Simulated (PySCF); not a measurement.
Gas-phase reaction: GeO2 + Cl2 = GeCl2 + O2

Energies from PySCF, thermal terms from the rigid-rotor harmonic-oscillator model, ideal gas at 1 bar. † marks an energy on the PBE0/def2-TZVP geometry and frequencies; other levels use their own. MP2 freezes the core. 6-31G* has spherical d functions here. Open shells (unrestricted): O2 (multiplicity 3); the rest are closed-shell singlets. Ge: all electrons, no relativistic terms. GeO2: computed as isolated molecules; such fragments, hydroxides, amides, oligomers or adducts are transient or little studied in the gas. MP2 isn't extrapolated to the basis-set limit; its ΔH°(298 K) is -101.9 kJ in def2-SVP and -39.3 kJ in def2-TZVPP. The harmonic model lacks anharmonicity and excited electronic states, which grow with temperature; levels with a mode under 35 cm⁻¹ are left out.

ΔH° and ΔS° at 298 K: HF/6-31G* -314 kJ, 33 J/K; MP2/def2-SVP† -102 kJ, 33 J/K; PBE/def2-TZVP† -102 kJ, 33 J/K; PBE0/def2-QZVP† -133 kJ, 33 J/K; PBE0/def2-SVP† -198 kJ, 33 J/K.

Q: With the heat capacities included, give log10 K (1 bar) at 600, 1200, 1400, 1800, 2000 K from HF/6-31G*, MP2/def2-SVP†, PBE/def2-TZVP†, PBE0/def2-QZVP†, PBE0/def2-SVP†.

A: 
```csv
T (K),HF/6-31G*,MP2/def2-SVP†,PBE/def2-TZVP†,PBE0/def2-QZVP†,PBE0/def2-SVP†
600,29.0,10.6,10.6,13.3,19.0
1200,15.3,6.1,6.1,7.4,10.3
1400,13.3,5.4,5.4,6.6,9.0
1800,10.7,4.6,4.6,5.4,7.4
2000,9.7,4.2,4.2,5.0,6.8
```
